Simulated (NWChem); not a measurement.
A series in which one site is exchanged, each optimised at PBE0/def2-SVP with NWChem, gas phase unless a solvent is named. All stand in one matching conformer (torsions within 35°), which need not be the lowest. This build's default masses of Se (78.918 u) and Br (79.917 u) are each other's, which moves their modes by up to 0.6 %.

A: C[O][Mg][SH] (CH4MgOS; site = Mg)
B: C[O][Be][SH] (CH4BeOS; site = Be)
C: O([Se]S)C (CH$_{4}$OSSe; site = Se)

```
quantity                                                      A    B     C
---------------------------------------------------------  ----  ---  ----
dipole (D), PBE0/def2-SVP                                  1.23  [?]  2.28
highest harmonic frequency (cm⁻¹), PBE0/def2-SVP           3043  [?]  3148
vertical ionisation energy, ΔSCF, CAM-B3LYP/def2-SVP (eV)  9.32  [?]  9.06
```

### Question
Complete the blanks.

### Answer

- dipole (D), PBE0/def2-SVP, B: 2.41
- highest harmonic frequency (cm⁻¹), PBE0/def2-SVP, B: 3105
- vertical ionisation energy, ΔSCF, CAM-B3LYP/def2-SVP (eV), B: 9.60
